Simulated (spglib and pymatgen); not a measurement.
## CaTiO3: a form to analyse

```cif
data_Ca8O24Ti8
_chemical_formula_sum 'Ca8 Ti8 O24'
_space_group_name_H-M_alt 'Cmcm'
_space_group_IT_number 63
_space_group_name_Hall '-C 2c 2'
_cell_length_a 7.61258
_cell_length_b 7.69285
_cell_length_c 7.68510
_cell_angle_alpha 90.000
_cell_angle_beta 90.000
_cell_angle_gamma 90.000
loop_
_space_group_symop_operation_xyz
  'x, y, z'
  '-x, -y, -z'
  '-x, -y, z+1/2'
  'x, y, -z+1/2'
  'x, -y, -z'
  '-x, y, z'
  '-x, y, -z+1/2'
  'x, -y, z+1/2'
  'x+1/2, y+1/2, z'
  '-x+1/2, -y+1/2, -z'
  '-x+1/2, -y+1/2, z+1/2'
  'x+1/2, y+1/2, -z+1/2'
  'x+1/2, -y+1/2, -z'
  '-x+1/2, y+1/2, z'
  '-x+1/2, y+1/2, -z+1/2'
  'x+1/2, -y+1/2, z+1/2'
loop_
_atom_site_label
_atom_site_type_symbol
_atom_site_symmetry_multiplicity
_atom_site_Wyckoff_symbol
_atom_site_fract_x
_atom_site_fract_y
_atom_site_fract_z
_atom_site_occupancy
Ca1 Ca 4 c 0.00000 0.48560 0.25000 1
Ca2 Ca 4 c 0.00000 0.01092 0.75000 1
Ti1 Ti 8 d 0.25000 0.25000 0.00000 1
O1 O 8 g 0.20492 0.25516 0.25000 1
O2 O 8 f 0.00000 0.70881 0.04402 1
O3 O 8 e 0.20575 0.00000 0.00000 1
```

Question: Which lines does a powder of this crystal give with Co Kα radiation (λ = 1.79026 Å)?

Answer: Simulated powder pattern, Co Kα, λ = 1.79026 Å (kinematic, ideal powder, no thermal factors, no anomalous dispersion; the 30 strongest lines at most, above 1 %, up to 2θ = 90°):

```
2θ (°)  d (Å)  I/Imax (%)    hkl
------  -----  ----------  -----
26.91   3.846          10  (020)
26.94   3.843         9.6  (002)
27.20   3.806         6.9  (200)
38.45   2.718          82  (022)
38.64   2.706          97  (220)
38.66   2.704         100  (202)
43.23   2.430         3.6  (130)
43.61   2.410         3.1  (310)
45.49   2.315         6.0  (113)
45.82   2.299         5.5  (311)
47.74   2.212          21  (222)
49.65   2.132         1.5  (023)
51.68   2.054         2.5  (132)
52.01   2.042         3.4  (312)
55.48   1.923          46  (040)
55.54   1.921          47  (004)
56.11   1.903          39  (400)
61.30   1.756         2.0  (331)
62.86   1.717         2.4  (240)
62.92   1.715         2.2  (204)
64.60   1.675         2.4  (241)
69.66   1.567          37  (242)
69.70   1.566          39  (224)
70.08   1.559          42  (422)
82.38   1.359          24  (044)
82.86   1.353          19  (440)
82.91   1.352          19  (404)
87.38   1.296         1.5  (315)
87.86   1.290         1.6  (513)
88.74   1.280         2.1  (244)
```

Structure: Materials Project mp-1205364, relaxed with DFT. Worked out with spglib and pymatgen to 0.01 Å.
